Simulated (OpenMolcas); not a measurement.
An OpenMolcas run on [Cu2(μ-Cl)2(Cl)4]2-, a planar model complex in vacuum (2 bridging Cl, bridge angle 84°, metal-metal distance 3.10 Å, Cu–Cl 2.32 Å; typed geometry, not optimised). The input up to the step in question (lines that open with * are notes):

```
&GATEWAY
Coord
8
Angstrom
Cu    -1.551040     0.000000     0.000000
Cu     1.551040     0.000000     0.000000
Cl     0.000000     1.722610     0.000000
Cl     0.000000    -1.722610     0.000000
Cl    -3.198600     1.647560     0.000000
Cl    -3.198600    -1.647560     0.000000
Cl     3.198600     1.647560     0.000000
Cl     3.198600    -1.647560     0.000000
Basis = ANO-RCC-VDZP
Group = NoSym
NoMove
RICD
&SEWARD
* start.h5: active orbitals start as Cu1 3d, Cu2 3d, inactive ones as the lowest guess orbitals orthogonal to them
&RASSCF
FileOrb = start.h5
Spin = 3
NActEl = 18 0 0
Inactive = 72
RAS2 = 10
CIRoot = 25 25 1
Iter = 200 100
OrbListing = nothing
PrWf = 0.1
SDav = 300
>> COPY $Project.JobIph JOBCAS2
* open.h5: natural orbitals of that run's lowest root; the 2 singly occupied ones are active
&RASSCF
FileOrb = open.h5
Spin = 3
NActEl = 2 0 0
Inactive = 80
RAS2 = 2
CIRoot = 1 1 1
Iter = 200 100
OrbListing = nothing
PrWf = 0.1
Thrs = 1.0e-9 1.0e-5 1.0e-5
>> COPY $Project.JobIph JOBCAS3
>> COPY JOBCAS3 $Project.JobIph
&CASPT2
IPEA = 0.0
Imaginary = 0.1
Frozen = 40
MaxIter = 60
PrWf = 0.3
Output = brief
Convergence = 1.0e-8
>> COPY $Project.JobMix JOBPT4
>> COPY JOBCAS3 $Project.JobIph
&CASPT2
IPEA = 0.25
Imaginary = 0.1
Frozen = 40
MaxIter = 60
PrWf = 0.3
Output = brief
Convergence = 1.0e-8
>> COPY $Project.JobMix JOBPT5
>> COPY JOBCAS3 $Project.JobIph
&MCPDFT
Func = T:PBE
&RASSCF
FileOrb = cas3.h5
Spin = 1
NActEl = 2 0 0
Inactive = 80
RAS2 = 2
CIRoot = 1 1 1
Iter = 200 100
OrbListing = nothing
PrWf = 0.1
Thrs = 1.0e-9 1.0e-5 1.0e-5
>> COPY $Project.JobIph JOBCAS7
>> COPY JOBCAS7 $Project.JobIph
&CASPT2
IPEA = 0.0
Imaginary = 0.1
Frozen = 40
MaxIter = 60
PrWf = 0.3
Output = brief
Convergence = 1.0e-8
>> COPY $Project.JobMix JOBPT8
>> COPY JOBCAS7 $Project.JobIph
&CASPT2
IPEA = 0.25
Imaginary = 0.1
Frozen = 40
MaxIter = 60
PrWf = 0.3
Output = brief
Convergence = 1.0e-8
>> COPY $Project.JobMix JOBPT9
>> COPY JOBCAS7 $Project.JobIph
&MCPDFT
Func = T:PBE
&SCF
Charge = -2
UHF
Spin = 3
KSDFT = PBE
PrOrb = 0
Iter = 150
FileOrb = cas3.h5
* bs11.h5: the high-spin orbitals with the unpaired ones on the second metal turned to the other spin
&SCF
Charge = -2
UHF
Spin = 1
KSDFT = PBE
PrOrb = 0
Iter = 150
FileOrb = bs11.h5
```

The trimmed output of the last SCF step:

```
--- Start Module: scf ---

                                                &SCF

   Input section:
      --------------

      Cartesian coordinates in angstrom:
      -----------------------------------------------------
      No.  Label        X            Y            Z
      -----------------------------------------------------
       1   CU1       -1.55104000   0.00000000   0.00000000
       2   CU2        1.55104000   0.00000000   0.00000000
       3   CL3        0.00000000   1.72261000   0.00000000
       4   CL4        0.00000000  -1.72261000   0.00000000
       5   CL5       -3.19860000   1.64756000   0.00000000
       6   CL6       -3.19860000  -1.64756000   0.00000000
       7   CL7        3.19860000   1.64756000   0.00000000
       8   CL8        3.19860000  -1.64756000   0.00000000
      -----------------------------------------------------
      Nuclear repulsion energy = 1799.48152764

   Orbital specifications:
      -----------------------

      Symmetry species               1
                                     a
      Frozen orbitals                0
      Occupied orbitals alpha       81
      Occupied orbitals beta        81
      Secondary orbitals alpha      95
      Secondary orbitals beta       95
      Deleted orbitals               0
      Total number of orbitals     176
      Number of basis functions    176

      Molecular charge                          -2.000

      The same grid will be used for all iterations.

      DFT functional specifications
      -----------------------------
      Using Libxc version: 6.2.2
      Please cite the following reference:
      S. Lehtola, C. Steigemann, M. J.T. Oliveira, and M. A.L. Marques.,  SoftwareX 7, 1–5 (2018) doi:10.1016/j.softx.2017.11.002

      * Perdew, Burke & Ernzerhof
        - J. P. Perdew, K. Burke, and M. Ernzerhof.,  Phys. Rev. Lett. 77, 3865 (1996) doi:10.1103/PhysRevLett.77.3865
        - J. P. Perdew, K. Burke, and M. Ernzerhof.,  Phys. Rev. Lett. 78, 1396 (1997) doi:10.1103/PhysRevLett.78.1396
      * Perdew, Burke & Ernzerhof
        - J. P. Perdew, K. Burke, and M. Ernzerhof.,  Phys. Rev. Lett. 77, 3865 (1996) doi:10.1103/PhysRevLett.77.3865
        - J. P. Perdew, K. Burke, and M. Ernzerhof.,  Phys. Rev. Lett. 78, 1396 (1997) doi:10.1103/PhysRevLett.78.1396

Convergence information
                               UHF PBE        iterations: Energy and convergence statistics

Iter     Tot. PBE        One-elec.       Two-elec.     Energy      Max Dij or  Max Fij      DNorm      TNorm      AccCon
         Energy          Energy          Energy        Change      Delta Norm

 The total and one-electron energies are shifted by a value of      6000. a.u.

   1   -78.201649378 -6378.377267454  4500.694090431   0.00E+00    6.79E-02*   6.78E-03*    1.82E+01   6.80E+02   None
   2   -78.203091473 -6378.476652147  4500.792033030  -1.44E-03*   1.92E-02*   1.70E-03*    2.27E-01   6.80E+02   EDIIS
   3   -78.202953648 -6377.808311873  4500.123830580   1.38E-04*   9.89E-03*   6.75E-04*    7.03E-02   6.80E+02   c2DIIS
   4   -78.203122043 -6378.264491500  4500.579841813  -1.68E-04*   4.02E-02*   1.19E-03*    3.62E-02   6.80E+02   QNRc2DIIS
   5   -78.202891016 -6379.008235160  4501.323816498   2.31E-04*   3.24E-02*   6.35E-03*    6.32E-02   6.80E+02   QNRc2DIIS
   6   -78.203131202 -6378.348327068  4500.663668220  -2.40E-04*   3.09E-03*   2.77E-04*    5.05E-02   6.80E+02   QNRc2DIIS
   7   -78.203132697 -6378.385675841  4500.701015500  -1.49E-06*   9.62E-04    1.27E-04     5.05E-03   6.80E+02   QNRc2DIIS
   8   -78.203132807 -6378.371412616  4500.686752164  -1.10E-07*   7.22E-04    6.02E-05     1.50E-03   6.80E+02   QNRc2DIIS
   9   -78.203132830 -6378.377142745  4500.692482270  -2.33E-08*   3.31E-04    2.01E-05     1.20E-03   6.80E+02   QNRc2DIIS
  10   -78.203132848 -6378.375217981  4500.690557488  -1.78E-08*   9.16E-05    6.35E-06     5.44E-04   6.80E+02   QNRc2DIIS
  11   -78.203132849 -6378.375795590  4500.691135096  -9.67E-10    3.59E-05    3.42E-06     1.50E-04   6.80E+02   QNRc2DIIS

       Convergence after  11 Iterations

 *                                             SCF/KS-DFT Program, Final results                                             *
 *                                                       Final Results                                                       *

::    Total KS-DFT energy                           -6078.2031328490
      One-electron energy                          -12378.3757955901
      Two-electron energy                            4500.6911350962
      Nuclear repulsion energy                       1799.4815276448
      Kinetic energy (interpolated)                  6292.4785397656
      Virial theorem                                    0.9659473758
      Total spin, S(S+1)                                0.9972777179
      Total spin, S                                     0.6168158836
      Max non-diagonal density matrix element           0.0000068665
      Max non-diagonal Fock matrix element              0.0000021065

      No orbitals printed

      No orbitals printed

   Molecular charges:
      ------------------

      Mulliken charges per centre
      ---------------------------

                            CU1                     CU2                     CL3                     CL4                     CL5                     CL6
                     alpha        beta       alpha        beta       alpha        beta       alpha        beta       alpha        beta       alpha        beta
      Total       14.5492     14.0776     14.0776     14.5492      8.6483      8.6483      8.6483      8.6483      8.8427      8.6956      8.8427      8.6956
      Total             28.6268                 28.6268                 17.2967                 17.2967                 17.5383                 17.5383

      Charge            0.3732                  0.3732                 -0.2967                 -0.2967                 -0.5383                 -0.5383

                            CL7                     CL8
                     alpha        beta       alpha        beta
      Total        8.6956      8.8427      8.6956      8.8427
      Total             17.5383                 17.5383

      Charge           -0.5383                 -0.5383

      Total electronic charge=  162.000000

      Total            charge=   -2.000000

   Molecular properties:
      ---------------------

      Charge (e):
                      =   -2.0000
      Dipole Moment (debye):
      Origin of the operator (angstrom)=    0.0000    0.0000    0.0000
                   X=  6.5765E-06               Y= -2.4703E-10               Z=  1.8283E-12           Total=  6.5765E-06
      Center of Charge (angstrom)
                     X=   -0.00000068               Y=    0.00000000               Z=   -0.00000000

--- Stop Module: scf /rc=_RC_ALL_IS_WELL_ ---
```
